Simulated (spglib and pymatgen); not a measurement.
CaMoO3 in P2₁/c

```cif
data_Ca4Mo4O12
_chemical_formula_sum 'Ca4 Mo4 O12'
_space_group_name_H-M_alt 'P21/c'
_space_group_IT_number 14
_space_group_name_Hall '-P 2ybc'
_cell_length_a 7.91567
_cell_length_b 5.52633
_cell_length_c 5.75053
_cell_angle_alpha 90.000
_cell_angle_beta 90.617
_cell_angle_gamma 90.000
loop_
_atom_site_label
_atom_site_type_symbol
_atom_site_symmetry_multiplicity
_atom_site_Wyckoff_symbol
_atom_site_fract_x
_atom_site_fract_y
_atom_site_fract_z
_atom_site_occupancy
Ca1 Ca 4 e 0.24640 0.48845 0.44865 1
Mo1 Mo 2 d 0.50000 0.00000 0.50000 1
Mo2 Mo 2 c 0.00000 0.00000 0.50000 1
O1 O 4 e 0.04936 0.19671 0.18937 1
O2 O 4 e 0.44410 0.19542 0.20519 1
O3 O 4 e 0.25040 0.59961 0.04238 1
```

Task: How many optical modes are there at Γ, of which symmetry, and which show in IR and Raman spectra?

Result: Point group 2/m, 20 atoms in the primitive cell, 60 modes. Γ = 12Ag + 12Bg + 18Au + 18Bu. Acoustic: Au + 2Bu. IR active: 17Au + 16Bu. Raman active: 12Ag + 12Bg. Silent: none. (Labels as in phonopy's character tables, standard setting.)

Coordinates from mp-607467 of the Materials Project (computed, not measured). Analysis: spglib and pymatgen, 0.01 Å.
